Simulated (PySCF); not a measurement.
A structure optimised at PBE0-D3(BJ)/def2-SVP, used in a PySCF frequency run:

```
C
C 1 1.3433
F 2 1.3140 1 121.59
Cl 2 1.7029 3 113.50 1 180.00
Br 1 1.8634 2 122.57 3 180.00
Br 1 1.8692 2 119.77 3 0.00
```
Charge 0, spin multiplicity 1.

**Question.** Write its SMILES, formula and point group.

**Answer.** FC(Cl)=C(Br)Br, C2Br2ClF, Cs

**Question.** What are its rotational constants (standard atomic weights)?

**Answer.** 1.2820, 0.93215, 0.53973 GHz
